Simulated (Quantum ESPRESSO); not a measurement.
A self-consistent single point of TiCu (P4/nmm, 4 atoms in the cell) with Quantum ESPRESSO.

Level of theory: LDA (PZ), GBRV 1.5 ultrasoft (LDA) pseudopotentials (plane waves; Quantum ESPRESSO).

The change in words: opposed starting moments (1 -1 1 -1 μB); pseudopotentials: {Ti: ti_lda_v1.4.uspp.F.UPF, Cu: cu_lda_v1.2.uspp.F.UPF} → {Ti1: ti_lda_v1.4.uspp.F.UPF, Ti2: ti_lda_v1.4.uspp.F.UPF, Cu1: cu_lda_v1.2.uspp.F.UPF, Cu2: cu_lda_v1.2.uspp.F.UPF}; nspin: default → 2. Reference geometry:
```yaml
crystal:
  lattice:
    - [3.16077, 0.00000, 0.00000]
    - [0.00000, 3.16077, 0.00000]
    - [0.00000, 0.00000, 6.00433]
  atoms:
    - { symbol: Ti, position: [0.00000, 0.50000, 0.35450] }
    - { symbol: Ti, position: [0.50000, 0.00000, 0.64550] }
    - { symbol: Cu, position: [0.00000, 0.50000, 0.89221] }
    - { symbol: Cu, position: [0.50000, 0.00000, 0.10779] }
```

Reference input (self-consistent single point, DFT, LDA (PZ), plane waves, GBRV 1.5 ultrasoft (LDA) pseudopotentials): ecutwfc = 50 Ry; ecutrho = 400 Ry; occupations = smearing; smearing = gaussian; degauss = 0.0099958 Ry; potentials = {Ti: ti_lda_v1.4.uspp.F.UPF, Cu: cu_lda_v1.2.uspp.F.UPF}; K_POINTS = automatic 7 7 4 1 1 1; conv_thr = 1e-10 Ry; mixing_beta = 0.3. This run's input differs from it in these lines:

```diff
@@ -11,3 +11,3 @@
    nat = 4
-   ntyp = 2
+   ntyp = 4
    ecutwfc = 50
@@ -17,2 +17,7 @@
    degauss = 0.0099958
+   nspin = 2
+   starting_magnetization(1) = 0.083
+   starting_magnetization(2) = -0.083
+   starting_magnetization(3) = 0.053
+   starting_magnetization(4) = -0.053
 /
@@ -23,9 +28,11 @@
 ATOMIC_SPECIES
-Ti    47.8670  ti_lda_v1.4.uspp.F.UPF
-Cu    63.5460  cu_lda_v1.2.uspp.F.UPF
+Ti1   47.8670  ti_lda_v1.4.uspp.F.UPF
+Ti2   47.8670  ti_lda_v1.4.uspp.F.UPF
+Cu1   63.5460  cu_lda_v1.2.uspp.F.UPF
+Cu2   63.5460  cu_lda_v1.2.uspp.F.UPF
 ATOMIC_POSITIONS crystal
-Ti    0.00000000    0.50000000    0.35450000
-Ti    0.50000000    0.00000000    0.64550000
-Cu    0.00000000    0.50000000    0.89221000
-Cu    0.50000000    0.00000000    0.10779000
+Ti1   0.00000000    0.50000000    0.35450000
+Ti2   0.50000000    0.00000000    0.64550000
+Cu1   0.00000000    0.50000000    0.89221000
+Cu2   0.50000000    0.00000000    0.10779000
 K_POINTS automatic
```

Output (repeated stretches shortened):

```
     Self-consistent Calculation

     iteration #  1     ecut=    50.00 Ry     beta= 0.30

     total energy              =    -964.11839534 Ry
     estimated scf accuracy    <     189.56879118 Ry

     total magnetization       =     0.00 Bohr mag/cell
     absolute magnetization    =     0.89 Bohr mag/cell

     iteration #  2     ecut=    50.00 Ry     beta= 0.30

     negative rho (up, down):  6.555E-06 6.260E-06

     total energy              =   -1036.70345684 Ry
     estimated scf accuracy    <     214.97733561 Ry

     total magnetization       =    -0.01 Bohr mag/cell
     absolute magnetization    =     1.52 Bohr mag/cell

   [... lines left out ...]

     total energy              =   -1045.60177694 Ry
     estimated scf accuracy    <          1.2E-10 Ry

     total magnetization       =    -0.00 Bohr mag/cell
     absolute magnetization    =     0.00 Bohr mag/cell

     iteration # 32     ecut=    50.00 Ry     beta= 0.30

     negative rho (up, down):  5.404E-04 5.404E-04

     Magnetic moment per site  (integrated on atomic sphere of radius R)
     atom   1 (R=0.350)  charge= 10.1063  magn= -0.0000
     atom   2 (R=0.350)  charge= 10.1063  magn=  0.0000
     atom   3 (R=0.337)  charge= 17.8482  magn= -0.0000
     atom   4 (R=0.337)  charge= 17.8482  magn=  0.0000
     End of self-consistent calculation

     the Fermi energy is    13.6401 ev

!    total energy              =   -1045.60177694 Ry
     estimated scf accuracy    <          5.4E-12 Ry
     smearing contrib. (-TS)   =      -0.00173617 Ry
     internal energy E=F+TS    =   -1045.60004077 Ry

     total magnetization       =    -0.00 Bohr mag/cell
     absolute magnetization    =     0.00 Bohr mag/cell

     convergence has been achieved in  32 iterations

     negative rho (up, down):  5.404E-04 5.404E-04

     Forces acting on atoms (cartesian axes, Ry/au):

     atom    1 type  1   force =     0.00000000    0.00000000   -0.00080204
     atom    2 type  2   force =     0.00000000    0.00000000    0.00080348
     atom    3 type  3   force =     0.00000000    0.00000000   -0.00086251
   [... lines left out ...]
     Total force =     0.001666     Total SCF correction =     0.000005
   [... lines left out ...]

     negative rho (up, down):  5.404E-04 5.404E-04
          total   stress  (Ry/bohr**3)                   (kbar)     P=     -149.89
  -0.00099867   0.00000000   0.00000000         -146.91        0.00        0.00
   0.00000000  -0.00099867   0.00000000            0.00     -146.91        0.00
   0.00000000   0.00000000  -0.00105940            0.00        0.00     -155.84

   JOB DONE.
```

The run converged in 32 iterations. Against the reference run the pressure moves little (-14.98 to -14.99 GPa) and the largest force stays at 0.022 eV/Å. The full log also holds: “c_bands:  1 eigenvalues not converged”.

The starting cell comes from a database of computed structures (which also holds hypothetical and non-ambient phases and stackings), without a prior relaxation at this level. Its lattice was rescaled by a random factor within 2.5 % of one. The starting moments vanished: the run ended non-magnetic. With a pressure of about -15 GPa the cell is away from its equilibrium volume at this level.

Cost on one core of a shared machine: roughly 4 min.
